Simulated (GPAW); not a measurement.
Band structure of MgGa (P4/mmm, 2 atoms in the cell).

```
CELL_PARAMETERS angstrom
      3.03055     0.00000     0.00000
      0.00000     3.03055     0.00000
      0.00000     0.00000     3.98797
ATOMIC_POSITIONS crystal
  Mg 0.50000 0.50000 0.50000
  Ga 0.00000 0.00000 0.00000
```

Method: PBEsol, GPAW PAW datasets PBEsol (made by gpaw-setup) (plane waves; GPAW).

Settings: mode = pw; ecut = 800 eV; xc = PBEsol; kpts = 7 7 6; mesh shift (steps) = 0 0 0; occupations.name = fermi-dirac; occupations.width = 0.05 eV; nbands = -6; convergence.forces = 0.001 eV/Å; symmetry.symmorphic = false; symmetry.tolerance = 0.0005; maxiter = 150; bandpath_npoints = 40.

The starting cell comes from a database of computed structures (which also holds hypothetical and non-ambient phases and stackings), without a prior relaxation at this level.

Levels in eV from the Fermi level, bands 3 to 10:
| point | 3 | 4 | 5 | 6 | 7 | 8 | 9 | 10 |
|---|---|---|---|---|---|---|---|---|
| Γ | -42.77 | -42.77 | -9.86 | -0.80 | 1.03 | 5.58 | 5.58 | 6.89 |
| X | -42.77 | -42.76 | -6.48 | -4.78 | 2.07 | 4.42 | 4.90 | 5.32 |
| M | -42.79 | -42.77 | -3.00 | -1.87 | -1.87 | 1.34 | 5.30 | 7.57 |
| Z | -42.77 | -42.77 | -8.40 | -6.11 | 6.65 | 6.65 | 8.40 | 9.85 |
| R | -42.77 | -42.76 | -5.14 | -3.33 | -2.86 | -0.76 | 9.53 | 12.40 |
| A | -42.79 | -42.77 | -1.53 | -0.53 | -0.53 | 0.45 | 1.97 | 1.97 |

Bands cross the Fermi level along this path, so the cell is metallic at this level.
